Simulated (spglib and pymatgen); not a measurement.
Space group Immm (No. 71); a = 4.2042 Å, b = 9.8886 Å, c = 12.3195 Å, α = β = γ = 90.00°

| atom | site | symmetry | x | y | z |
|---|---|---|---|---|---|
| Dy | 2c | mmm | 0.0000 | 0.0000 | 0.5000 |
| Dy | 4i | mm2 | 0.0000 | 0.0000 | 0.1681 |
| Ga | 8l | m.. | 0.0000 | 0.2854 | 0.3747 |
| Ga | 8l | m.. | 0.0000 | 0.3715 | 0.1679 |
| Ir | 2b | mmm | 0.5000 | 0.0000 | 0.0000 |
| Ir | 4g | m2m | 0.0000 | 0.2188 | 0.0000 |

Question: Expand the sites to the full conventional cell.

Answer: 28 atoms, in fractional coordinates:

| atom | x | y | z |
|---|---|---|---|
| Dy | 0.0000 | 0.0000 | 0.5000 |
| Dy | 0.5000 | 0.5000 | 0.0000 |
| Dy | 0.0000 | 0.0000 | 0.1681 |
| Dy | 0.0000 | 0.0000 | 0.8319 |
| Dy | 0.5000 | 0.5000 | 0.3319 |
| Dy | 0.5000 | 0.5000 | 0.6681 |
| Ga | 0.0000 | 0.2854 | 0.3747 |
| Ga | 0.0000 | 0.2854 | 0.6253 |
| Ga | 0.0000 | 0.7146 | 0.3747 |
| Ga | 0.0000 | 0.7146 | 0.6253 |
| Ga | 0.5000 | 0.2146 | 0.1253 |
| Ga | 0.5000 | 0.2146 | 0.8747 |
| Ga | 0.5000 | 0.7854 | 0.1253 |
| Ga | 0.5000 | 0.7854 | 0.8747 |
| Ga | 0.0000 | 0.3715 | 0.1679 |
| Ga | 0.0000 | 0.3715 | 0.8321 |
| Ga | 0.0000 | 0.6285 | 0.1679 |
| Ga | 0.0000 | 0.6285 | 0.8321 |
| Ga | 0.5000 | 0.1285 | 0.3321 |
| Ga | 0.5000 | 0.1285 | 0.6679 |
| Ga | 0.5000 | 0.8715 | 0.3321 |
| Ga | 0.5000 | 0.8715 | 0.6679 |
| Ir | 0.0000 | 0.5000 | 0.5000 |
| Ir | 0.5000 | 0.0000 | 0.0000 |
| Ir | 0.0000 | 0.2188 | 0.0000 |
| Ir | 0.0000 | 0.7812 | 0.0000 |
| Ir | 0.5000 | 0.2812 | 0.5000 |
| Ir | 0.5000 | 0.7188 | 0.5000 |

Structure: Materials Project mp-1104443, relaxed with DFT. Analysis: spglib and pymatgen, 0.01 Å.
